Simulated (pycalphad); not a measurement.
CALPHAD calculation (pycalphad, COST 507 light-alloy database (1999)), 1 atm. These are 1990s assessments: newer ones move some temperatures and phases. Kinetics are ignored, which matters at the lower temperatures.

## Cr-5.223Al (wt.%): equilibrium cooling sequence

```csv
T (K),phases above,phases below
2166.4,liquid,bcc + liquid
2156.2,bcc + liquid,bcc
```

Changes were sought between steps of 75 K, so a narrower field can be missed.
